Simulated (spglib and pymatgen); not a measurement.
Total pair distribution g(r) of the ideal crystal, all pairs weighted alike, broadened by a Gaussian of σ = 0.08 Å:

```tsv
r (Å)	g(r)
2.5	0.00
2.6	0.04
2.7	0.73
2.8	2.70
2.9	2.53
3.0	2.77
3.1	3.06
3.2	2.15
3.3	2.70
3.4	1.93
3.5	0.77
3.6	0.26
3.7	0.03
3.8	0.09
3.9	0.82
4.0	1.76
4.1	0.90
4.2	0.13
4.3	0.15
4.4	0.33
4.5	0.32
4.6	0.30
4.7	0.54
4.8	2.14
4.9	2.71
5.0	1.25
5.1	0.36
5.2	0.34
5.3	0.70
5.4	0.82
5.5	1.16
5.6	1.38
5.7	1.50
5.8	0.74
5.9	0.69
6.0	0.76
```

Question: Which structure gives this pair distribution?
(A) Tb(SiRh)2, I4/mmm (No. 139), a = b = 4.0437 Å, c = 9.9609 Å, α = β = γ = 90.00°
(B) TbSi3Rh, I4mm (No. 107), a = b = 4.1586 Å, c = 9.7558 Å, α = β = γ = 90.00°
(C) TbBRh3, Pm-3m (No. 221), a = b = c = 4.1792 Å, α = β = γ = 90.00°
(D) TbBiRh, P-62m (No. 189), a = b = 7.6227 Å, c = 3.9878 Å, α = β = 90.00°, γ = 120.00°

Answer: D, TbBiRh, P-62m (No. 189), a = b = 7.6227 Å, c = 3.9878 Å, α = β = 90.00°, γ = 120.00°

Other candidates: Tb(SiRh)2, DFT-relaxed, Materials Project mp-3097; TbBRh3, DFT-relaxed, Materials Project mp-3869; TbSi3Rh, DFT-relaxed, Materials Project mp-1068827.

Coordinates from mp-1205981 of the Materials Project (computed, not measured). By spglib and pymatgen, symprec 0.01 Å.
